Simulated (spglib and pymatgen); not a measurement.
Simulated powder pattern, Co Kα, λ = 1.79026 Å (kinematic, ideal powder, no thermal factors, no anomalous dispersion; the 14 strongest lines at most, above 1 %, up to 2θ = 90°):

```csv
2θ (°),I/Imax (%)
18.50,13
37.24,100
37.50,15
38.32,70
39.31,17
41.00,24
46.83,32
46.86,38
48.31,13
49.70,18
49.91,11
58.51,11
68.41,20
80.58,11
```

Problem. Which structure gives this pattern?
A) SrNiGe2, Cmcm (No. 63), a = 4.4024 Å, b = 17.1635 Å, c = 4.1773 Å, α = β = γ = 90.00°
B) SrIn4Ni, Cmcm (No. 63), a = 4.5024 Å, b = 17.1399 Å, c = 7.3265 Å, α = β = γ = 90.00°
C) SrNiGe, Pnma (No. 62), a = 5.7454 Å, b = 4.1865 Å, c = 11.4001 Å, α = β = γ = 90.00°
D) SrAl9Ni2, P6/mmm (No. 191), a = b = 7.9641 Å, c = 3.9551 Å, α = β = 90.00°, γ = 120.00°

Solution. B, SrIn4Ni, Cmcm (No. 63), a = 4.5024 Å, b = 17.1399 Å, c = 7.3265 Å, α = β = γ = 90.00°

Other candidates: SrNiGe2, DFT-relaxed, Materials Project mp-13513; SrNiGe, DFT-relaxed, Materials Project mp-1102589; SrAl9Ni2, DFT-relaxed, Materials Project mp-1103130.

The structure is the DFT-relaxed one (GGA, GGA+U or r2SCAN) of Materials Project entry mp-20479. Worked out with spglib and pymatgen to 0.01 Å.
